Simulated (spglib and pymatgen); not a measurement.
Sc₅(NiTe)₂: orthorhombic, a = 17.9395 Å, b = 3.9622 Å, c = 10.6555 Å, α = 90.00°, β = 90.00°, γ = 90.00°.

### Question
Give the spacings of the planes (2 -1 2) and (0 -1 3) and the angle between them.

### Answer
d(2 -1 2) = 2.997 Å, d(0 -1 3) = 2.645 Å, angle between normals 22.5°; both lie in the zone [-1 -6 -2].

### Question
Compute d for (0 3 -2) and (-2 -1 3) and their interplanar angle.

### Answer
d(0 3 -2) = 1.282 Å, d(-2 -1 3) = 2.537 Å, angle between normals 142.5°; both lie in the zone [746].

### Question
Give the spacings of the planes (3 1 -2) and (1 -2 2) and the angle between them.

### Answer
d(3 1 -2) = 2.807 Å, d(1 -2 2) = 1.847 Å, angle between normals 142.6°; both lie in the zone [-2 -8 -7].

Structure: Materials Project mp-29769, relaxed with DFT. By spglib and pymatgen, symprec 0.01 Å.
